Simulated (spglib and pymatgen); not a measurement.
Space group Cmcm (No. 63); a = 4.102 Å, b = 16.466 Å, c = 4.163 Å, α = β = γ = 90.00°

```csv
atom,site,symmetry,x,y,z
Er,4c,m2m,0.0000,0.1084,0.2500
Co,4c,m2m,0.0000,0.3189,0.2500
Ge,4c,m2m,0.0000,0.4554,0.2500
Ge,4c,m2m,0.0000,0.7486,0.2500
```

Problem. Decompose the zone-centre vibrations into irreducible representations and say which are IR or Raman active.

Solution. Point group mmm, 8 atoms in the primitive cell, 24 modes. Γ = 4Ag + 4B1g + 4B3g + 4B1u + 4B2u + 4B3u. Acoustic: B1u + B2u + B3u. IR active: 3B1u + 3B2u + 3B3u. Raman active: 4Ag + 4B1g + 4B3g. Silent: none. (Labels as in phonopy's character tables, standard setting.)

Problem. Which tensor components does the point group allow?

Solution. 
```
Property                                                                               Result
------------------------  -------------------------------------------------------------------
Point group                                                                               mmm
Centre of inversion                                                                       yes
Chiral (Sohncke) group                                                                     no
Spontaneous polarisation                                                            forbidden
Dielectric tensor                                       3 independent; non-zero ε11, ε22, ε33
Piezoelectric tensor                                                                 all zero
Elastic tensor            9 independent; non-zero C11, C12, C13, C22, C23, C33, C44, C55, C66
```

(Cartesian frame: a along x, b in the xy plane; Voigt indices.)

Coordinates from mp-1080067 of the Materials Project (computed, not measured). (spglib and pymatgen; tolerance 0.01 Å.)
